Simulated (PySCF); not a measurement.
Gas-phase reaction: GeH4 + H2 + 2 GeF3 ⇌ 3 GeH2F2

Energies from PySCF, thermal terms from the rigid-rotor harmonic-oscillator model, ideal gas at 1 bar. † marks an energy on the PBE0/def2-TZVP geometry and frequencies; other levels use their own. CCSD(T) freezes the core. Open shells (unrestricted): GeF3 (multiplicity 2); the rest are closed-shell singlets. Ge: all electrons, no relativistic terms. GeF3, GeH2F2: computed as isolated molecules; such fragments, hydroxides, amides, oligomers or adducts are transient or little studied in the gas. CCSD(T) isn't extrapolated to the basis-set limit.

PBE0/def2-QZVP† gives ΔH°(298 K) = -265 kJ.

What do CCSD(T)/def2-TZVPP†, PBE/def2-SVP, ωB97X-V/def2-TZVP† give?

CCSD(T)/def2-TZVPP†: -290 kJ; PBE/def2-SVP: -248 kJ; ωB97X-V/def2-TZVP†: -288 kJ. For scale, ΔH°(298 K) is -265 kJ at this level, -270 kJ at ωB97M-V/def2-TZVP†, and runs from -293 to -225 kJ over the 20 levels computed.
